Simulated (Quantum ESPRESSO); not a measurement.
A self-consistent single point of Sr (Fm-3m, 1 atom in the cell) with Quantum ESPRESSO

Method: PBE, SSSP 1.1.2 precision (PBE) pseudopotentials (plane waves; Quantum ESPRESSO).

This input was run:

```fortran
&control
    calculation = 'scf'
    outdir = './tmp/'
    pseudo_dir = './'
    tprnfor = .true.
    tstress = .true.
/
&system
    ibrav = 0
    nat = 1
    ntyp = 1
    ecutwfc = 50
    ecutrho = 400
    occupations = 'smearing'
    smearing = 'fermi-dirac'
    degauss = 0.0073499
/
&electrons
    conv_thr = 1.0d-10
    mixing_beta = 0.7
/
ATOMIC_SPECIES
Sr    87.6200  Sr_pbe_v1.uspp.F.UPF
CELL_PARAMETERS bohr
   0.0000000000     5.7275331166     5.7275331166
   5.7275331166     0.0000000000     5.7275331166
   5.7275331166     5.7275331166     0.0000000000
ATOMIC_POSITIONS angstrom
Sr    0.0000000000    0.0000000000    0.0000000000
K_POINTS automatic
7 7 7  0 0 0
```

Log, with long lists cut:

```
     Message from routine setup:
     using ibrav=0 with symmetry is DISCOURAGED, use correct ibrav instead
     G-vector sticks info
     --------------------
     sticks:   dense  smooth     PW     G-vecs:    dense   smooth      PW
     Sum        1801     913    265                50701    18053    2891

     bravais-lattice index     =            0
     lattice parameter (alat)  =       8.1000  a.u.
     unit-cell volume          =     375.7793 (a.u.)^3
     number of atoms/cell      =            1
     number of atomic types    =            1
     number of electrons       =        10.00
     number of Kohn-Sham states=            9
     kinetic-energy cutoff     =      50.0000  Ry
     charge density cutoff     =     400.0000  Ry
     scf convergence threshold =      1.0E-10
     mixing beta               =       0.7000
     number of iterations used =            8  plain     mixing
     Exchange-correlation= SLA  PW   PBE  PBE
                           (   1   4   3   4   0   0   0)

     crystal axes: (cart. coord. in units of alat)
               a(1) = (   0.000000   0.707107   0.707107 )
               a(2) = (   0.707107   0.000000   0.707107 )
               a(3) = (   0.707107   0.707107   0.000000 )

     reciprocal axes: (cart. coord. in units 2 pi/alat)
               b(1) = ( -0.707107  0.707107  0.707107 )
               b(2) = (  0.707107 -0.707107  0.707107 )
               b(3) = (  0.707107  0.707107 -0.707107 )

     ./Sr_pbe_v1.uspp.F.UPF
     Pseudo is Ultrasoft + core correction, Zval = 10.0
     Using radial grid of  883 points,  6 beta functions with:
     Q(r) pseudized with  6 coefficients,  rinner =    1.400   1.400   1.400
                                                       1.400   1.400

     atomic species   valence    mass     pseudopotential
     Sr               10.00    87.62000     Sr( 1.00)

     48 Sym. Ops., with inversion, found

   Cartesian axes

     site n.     atom                  positions (alat units)
         1        Sr     tau(   1) = (   0.0000000   0.0000000   0.0000000  )

     number of k points=    20  Fermi-Dirac smearing, width (Ry)=  0.0073
                       cart. coord. in units 2pi/alat
        k(    1) = (   0.0000000   0.0000000   0.0000000), wk =   0.0058309
        k(    2) = (   0.1010153   0.1010153  -0.1010153), wk =   0.0466472
        k(    3) = (   0.2020305   0.2020305  -0.2020305), wk =   0.0466472
   [... 17 lines left out ...]

     Dense  grid:    50701 G-vectors     FFT dimensions: (  54,  54,  54)

     Smooth grid:    18053 G-vectors     FFT dimensions: (  40,  40,  40)

     Initial potential from superposition of free atoms

     starting charge       9.9663, renormalised to      10.0000

     negative rho (up, down):  6.410E-02 0.000E+00

     Self-consistent Calculation

     iteration #  1     ecut=    50.00 Ry     beta= 0.70
     Davidson diagonalization with overlap
     ethr =  1.00E-02,  avg # of iterations =  2.5

     Threshold (ethr) on eigenvalues was too large:
     Diagonalizing with lowered threshold

     Davidson diagonalization with overlap
     ethr =  2.02E-04,  avg # of iterations =  2.4

     negative rho (up, down):  6.498E-02 0.000E+00

     total energy              =     -70.14425821 Ry
     estimated scf accuracy    <       0.02097863 Ry

     iteration #  2     ecut=    50.00 Ry     beta= 0.70
     Davidson diagonalization with overlap
     ethr =  2.10E-04,  avg # of iterations =  2.0

     negative rho (up, down):  6.624E-02 0.000E+00

     total energy              =     -70.14718613 Ry
     estimated scf accuracy    <       0.00085209 Ry

     iteration #  3     ecut=    50.00 Ry     beta= 0.70
     Davidson diagonalization with overlap
     ethr =  8.52E-06,  avg # of iterations =  2.6

     negative rho (up, down):  6.659E-02 0.000E+00

     total energy              =     -70.14723605 Ry
     estimated scf accuracy    <       0.00005031 Ry

   [... 3 blocks of this kind left out ...]

     iteration #  7     ecut=    50.00 Ry     beta= 0.70
     Davidson diagonalization with overlap
     ethr =  2.04E-12,  avg # of iterations =  4.8

     negative rho (up, down):  6.647E-02 0.000E+00

     total energy              =     -70.14724533 Ry
     estimated scf accuracy    <          2.2E-10 Ry

     iteration #  8     ecut=    50.00 Ry     beta= 0.70
     Davidson diagonalization with overlap
     ethr =  2.04E-12,  avg # of iterations =  1.4

     negative rho (up, down):  6.647E-02 0.000E+00

     End of self-consistent calculation

          k = 0.0000 0.0000 0.0000 (  2229 PWs)   bands (ev):

   -31.5620 -13.4533 -13.4533 -13.4533   1.4330   7.3986   7.3986   7.3986
     8.8479

          k = 0.1010 0.1010-0.1010 (  2220 PWs)   bands (ev):

   -31.5595 -13.4893 -13.4581 -13.4581   1.7526   6.9411   7.5257   7.5257
     8.6938

   [... 18 blocks of this kind left out ...]

     the Fermi energy is     5.0499 ev

!    total energy              =     -70.14724533 Ry
     estimated scf accuracy    <          1.1E-11 Ry
     smearing contrib. (-TS)   =      -0.00308094 Ry
     internal energy E=F+TS    =     -70.14416439 Ry

     The total energy is F=E-TS. E is the sum of the following terms:
     one-electron contribution =     -25.89514310 Ry
     hartree contribution      =      13.90052913 Ry
     xc contribution           =     -18.12479647 Ry
     ewald contribution        =     -40.02475395 Ry

     convergence has been achieved in   8 iterations

     negative rho (up, down):  6.647E-02 0.000E+00

     Forces acting on atoms (cartesian axes, Ry/au):

     atom    1 type  1   force =     0.00000000    0.00000000    0.00000000

     Total force =     0.000000     Total SCF correction =     0.000000

     negative rho (up, down):  6.647E-02 0.000E+00
          total   stress  (Ry/bohr**3)                   (kbar)     P=       -1.17
  -0.00000794  -0.00000000   0.00000000           -1.17       -0.00        0.00
  -0.00000000  -0.00000794   0.00000000           -0.00       -1.17        0.00
   0.00000000   0.00000000  -0.00000794            0.00        0.00       -1.17

   JOB DONE.
```

The run converged in 8 iterations.

The starting cell has typed, rounded lattice constants, without a prior relaxation at this level. Its lattice was rescaled by up to half a per cent.
